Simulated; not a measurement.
Space group Fm-3m (No. 225); a = 4.933 Å, b = 4.933 Å, c = 4.933 Å, α = 90.00°, β = 90.00°, γ = 90.00°

```
atom  site  symmetry       x       y       z
----  ----  --------  ------  ------  ------
Si      4a      m-3m  0.0000  0.0000  0.0000
Mn      4b      m-3m  0.5000  0.5000  0.5000
```

The cell is strained by +2 % along [110]; perpendicular directions and fractional coordinates are kept.

Q: What space group results, and how do the sites split?

A: Orthorhombic, point group mmm (order 8, from 48), Pearson symbol oI4. Geometry alone; nothing is said of energy. Sites in one of the equivalent settings:

Space group Immm (No. 71); a = 3.488 Å, b = 3.558 Å, c = 4.933 Å, α = 90.00°, β = 90.00°, γ = 90.00°

```json
[
 {"atom": "Si", "site": "2a", "symmetry": "mmm", "x": "0.0000", "y": "0.0000", "z": "0.0000"},
 {"atom": "Mn", "site": "2c", "symmetry": "mmm", "x": "0.0000", "y": "0.0000", "z": "0.5000"}
]
```

Cell and atoms are relaxed ones (r2SCAN, magnetic, in a state not proven the lowest, no dispersion term). The cell is a decorated prototype, which may or may not be a known phase. Analysis: spglib and pymatgen, 0.01 Å.
